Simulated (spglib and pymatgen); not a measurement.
The cell below is in an arbitrary setting: basis, origin, orientation and order of atoms are not standard.

```yaml
crystal:
  lattice:
    - [-2.33688, 6.32125, 11.65090]
    - [5.82900, 3.16062, 0.00000]
    - [8.16588, 3.16062, -11.65090]
  atoms:
    - { symbol: Cl, position: [0.00565, 0.84988, 0.44482] }
    - { symbol: Cl, position: [0.59678, 0.02502, 0.40378] }
    - { symbol: Cl, position: [0.31021, 0.45762, 0.55040] }
    - { symbol: Cl, position: [0.39394, 0.72786, 0.70094] }
    - { symbol: Cl, position: [0.71217, 0.28854, 0.59312] }
    - { symbol: Cl, position: [0.43740, 0.79704, 0.95052] }
    - { symbol: Cl, position: [0.82569, 0.67502, 0.20664] }
    - { symbol: Cl, position: [0.10129, 0.16654, 0.84148] }
    - { symbol: Cl, position: [0.73005, 0.35836, 0.80998] }
    - { symbol: Cl, position: [0.52113, 0.06728, 0.10106] }
    - { symbol: Cl, position: [0.23456, 0.49988, 0.24768] }
    - { symbol: Cl, position: [0.11917, 0.23636, 0.05834] }
    - { symbol: K, position: [0.99906, 0.92906, 0.65912] }
    - { symbol: K, position: [0.83228, 0.59584, 0.99234] }
    - { symbol: W, position: [0.41567, 0.26245, 0.82573] }
    - { symbol: W, position: [0.91567, 0.26245, 0.82573] }
```

Task: Reduce this cell to its standard setting and name the space group.

Result: Monoclinic, point group 2/m, Pearson symbol mS32; the primitive cell holds 16 atoms. Sites, in one of the equivalent choices of origin:

Space group C2/c (No. 15); a = 11.658 Å, b = 6.321 Å, c = 11.883 Å, α = γ = 90.00°, β = 101.34°

| atom | site | symmetry | x | y | z |
|---|---|---|---|---|---|
| K | 4e | 2 | 0.0000 | 0.0834 | 0.7500 |
| W | 4d | -1 | 0.2500 | 0.2500 | 0.5000 |
| Cl | 8f | 1 | 0.0797 | 0.3986 | 0.3969 |
| Cl | 8f | 1 | 0.2901 | 0.1045 | 0.3301 |
| Cl | 8f | 1 | 0.1467 | 0.0568 | 0.0291 |

Structure: Materials Project mp-1211264, relaxed with DFT. Analysis: spglib and pymatgen, 0.01 Å.
